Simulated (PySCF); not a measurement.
H$_{4}$O$_{4}$Zr (SMILES [OH][Zr]([OH])([OH])[OH]), singlet, geometry from GFN2-xTB (such geometries of metal compounds can be far from the true shape) (core potentials on Zr); WB97X/def2-SV(P) (PySCF).

The PySCF input:
```python
from pyscf import gto, scf, dft

mol = gto.Mole()
mol.atom = '''
Zr
O  1 1.891058
H  2 0.967069 1 120.233229
O  1 1.891058 2 106.498292 3 -12.153066
H  4 0.967069 1 120.233229 2 136.046394
O  1 1.891058 4 106.498292 5 12.153066
H  6 0.967069 1 120.233229 4 -136.046395
O  1 1.891058 4 115.596234 5 -105.900270
H  8 0.967069 1 120.233228 4 -105.900270
'''
mol.basis = 'def2-sv(p)'
mol.ecp = {'Zr': 'def2-sv(p)'}
mol.verbose = 3
mol.build()

mf = dft.RKS(mol)
mf.xc = 'wb97x'
mf.kernel()
mf.analyze()
```

**Question.** What does PySCF print? Leave out banner, timings and long lists.

**Answer.** 
```
converged SCF energy = -350.205014662725
**** MO energy ****
MO #1   energy= -19.1831690364563  occ= 2
MO #2   energy= -19.1831285985893  occ= 2
MO #3   energy= -19.1831275032537  occ= 2
MO #4   energy= -19.1831162576378  occ= 2
MO #5   energy= -2.24762294799096  occ= 2
MO #6   energy= -1.39902379730258  occ= 2
MO #7   energy= -1.39902091920515  occ= 2
MO #8   energy= -1.39149104390361  occ= 2
MO #9   energy= -1.07818343934424  occ= 2
MO #10  energy= -1.05920588311675  occ= 2
MO #11  energy= -1.05224013431857  occ= 2
MO #12  energy= -1.05223764148244  occ= 2
MO #13  energy= -0.596519459510767 occ= 2
MO #14  energy= -0.584786092302147 occ= 2
MO #15  energy= -0.584779692074468 occ= 2
MO #16  energy= -0.57905561831846  occ= 2
MO #17  energy= -0.475848427370588 occ= 2
MO #18  energy= -0.466699195260528 occ= 2
MO #19  energy= -0.441880394076188 occ= 2
MO #20  energy= -0.441879241844235 occ= 2
MO #21  energy= -0.432331264388074 occ= 2
MO #22  energy= -0.423450811034721 occ= 2
MO #23  energy= -0.409315875202538 occ= 2
MO #24  energy= -0.409314524878654 occ= 2
MO #25  energy= 0.0583733243201117 occ= 0
MO #26  energy= 0.0942545762304524 occ= 0
MO #27  energy= 0.0942570374141418 occ= 0
MO #28  energy= 0.102142614548905  occ= 0
MO #29  energy= 0.108870613712657  occ= 0
MO #30  energy= 0.130102531573352  occ= 0
MO #31  energy= 0.142378869093805  occ= 0
MO #32  energy= 0.142384504460259  occ= 0
Dipole moment(X, Y, Z, Debye):  0.00009, -0.00013,  0.00018
```
